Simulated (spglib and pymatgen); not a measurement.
An unreduced description of a crystal follows.

```cif
data_Ga3NiTm2
_chemical_formula_sum 'Ga3 Ni1 Tm2'
_space_group_name_H-M_alt 'P 1'
_space_group_IT_number 1
_cell_length_a 11.27249
_cell_length_b 8.22601
_cell_length_c 11.27250
_cell_angle_alpha 27.506
_cell_angle_beta 22.108
_cell_angle_gamma 46.728
loop_
_space_group_symop_operation_xyz
  'x, y, z'
loop_
_atom_site_label
_atom_site_type_symbol
_atom_site_fract_x
_atom_site_fract_y
_atom_site_fract_z
_atom_site_occupancy
Ga1 Ga 0.70924 0.06821 0.71815 1
Ga2 Ga 0.16906 0.55505 0.20429 1
Ga3 Ga 0.61598 0.66347 0.43437 1
Ni1 Ni 0.98851 0.03168 0.07048 1
Tm1 Tm 0.71891 0.47691 0.91042 1
Tm2 Tm 0.03540 0.70269 0.77535 1
```

Task: What is the symmetry of this crystal? Give space group, standard cell and sites.

Result: Monoclinic, point group m, Pearson symbol mS12; the primitive cell holds 6 atoms. Sites, in one of the equivalent choices of origin:

Space group Cm (No. 8); a = 10.1139 Å, b = 4.3227 Å, c = 6.9987 Å, α = γ = 90.00°, β = 132.52°

| atom | site | symmetry | x | y | z |
|---|---|---|---|---|---|
| Tm | 2a | m | 0.4571 | 0.0000 | 0.7054 |
| Tm | 2a | m | 0.0478 | 0.5000 | 0.2982 |
| Ga | 2a | m | 0.1488 | 0.0000 | 0.6876 |
| Ga | 2a | m | 0.1758 | 0.0000 | 0.1204 |
| Ga | 2a | m | 0.3373 | 0.5000 | 0.9058 |
| Ni | 2a | m | 0.3330 | 0.5000 | 0.2826 |

The structure is the DFT-relaxed one (GGA, GGA+U or r2SCAN) of Materials Project entry mp-1216720. Analysis: spglib and pymatgen, 0.01 Å.
